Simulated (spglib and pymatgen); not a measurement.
```yaml
crystal:
  lattice:
    - [5.36996, 0.00000, 0.00000]
    - [-2.68498, 4.65052, 0.00000]
    - [0.00000, 0.00000, 6.68060]
  atoms:
    - { symbol: Dy, position: [0.00000, 0.00000, 0.00000] }
    - { symbol: Dy, position: [0.00000, 0.00000, 0.50000] }
    - { symbol: Dy, position: [0.33333, 0.66667, 0.75000] }
    - { symbol: Dy, position: [0.66667, 0.33333, 0.25000] }
    - { symbol: Tl, position: [0.33333, 0.66667, 0.25000] }
    - { symbol: Tl, position: [0.66667, 0.33333, 0.75000] }
```

### Question
Give the reciprocal lattice vectors (with 2π) and the volume of the Brillouin zone.

### Answer
rows in 1/Å:
```
1.1701  0.6755  0.0000
0.0000  1.3511  0.0000
0.0000  0.0000  0.9405
```

Zone volume 1.487 Å⁻³.

### Question
How many irreducible k-points remain of a Γ-centred 7×7×5 mesh, with time reversal?

### Answer
24 of 245.

### Question
Which high-symmetry points and path would a band plot use?

### Answer
This is not unique; one that fits is the path of Hinuma et al. (seekpath, lattice type hP2): Γ–M, M–K, K–Γ, Γ–A, A–L, L–H, H–A, L–M, H–K.

```csv
point,k1,k2,k3
Γ,0.0000,0.0000,0.0000
M,0.5000,0.0000,0.0000
K,0.3333,0.3333,0.0000
A,0.0000,0.0000,0.5000
L,0.5000,0.0000,0.5000
H,0.3333,0.3333,0.5000
```

Structure: Materials Project mp-30625, relaxed with DFT. Analysis: spglib and pymatgen, 0.01 Å.
